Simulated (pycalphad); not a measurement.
An equivalent pycalphad script:

```python
from pycalphad import Database, equilibrium, calculate, variables as v
import numpy as np
db = Database('COST507.tdb')
comps = ['CR', 'MN', 'VA']
phases = ['BCC_A2', 'CBCC_A12', 'CR3MN5', 'CUB_A13', 'FCC_A1', 'HIGH_SIGMA', 'LIQUID', 'SIGMA']
eq = equilibrium(db, comps, phases, {v.X('MN'): 0.0026, v.T: np.arange(2400, 499, -100), v.P: 101325, v.N: 1}, output=['HM', 'SM'])
```

All values are pycalphad results on the COST 507 light-alloy database (1999) (1 atm), not direct measurements. No gas phase is included, though pure Mn would boil below 2127 °C. These are 1990s assessments: newer ones move some temperatures and phases. Amounts are mole fractions of atoms. Kinetics are ignored, which matters at the lower temperatures.

Results at three of the temperatures:

```
T = 1800.00 K, P = 101325 Pa, N = 1 mol of atoms
G = -91142 J/mol, H = 50781 J/mol, S = 78.85 J/(mol K)  (SER reference)
chemical potentials (J/mol): Cr -90874, Mn -193880
phase             fraction      x(Cr)      x(Mn)
BCC_A2              1.0000     0.9974     0.0026
```

```
T = 1500.00 K, P = 101325 Pa, N = 1 mol of atoms
G = -68707 J/mol, H = 37354 J/mol, S = 70.71 J/(mol K)  (SER reference)
chemical potentials (J/mol): Cr -68476, Mn -157152
phase             fraction      x(Cr)      x(Mn)
BCC_A2              1.0000     0.9974     0.0026
```

```
T = 900.00 K, P = 101325 Pa, N = 1 mol of atoms
G = -31426 J/mol, H = 16233 J/mol, S = 52.95 J/(mol K)  (SER reference)
chemical potentials (J/mol): Cr -31267, Mn -92343
phase             fraction      x(Cr)      x(Mn)
BCC_A2              1.0000     0.9974     0.0026
```

Changes of the phase set, refined by bisection:

```tsv
T (°C)	phases above	phases below
1904.8	liquid	bcc + liquid
1903.6	bcc + liquid	bcc
```

BCC_A2 is bcc.
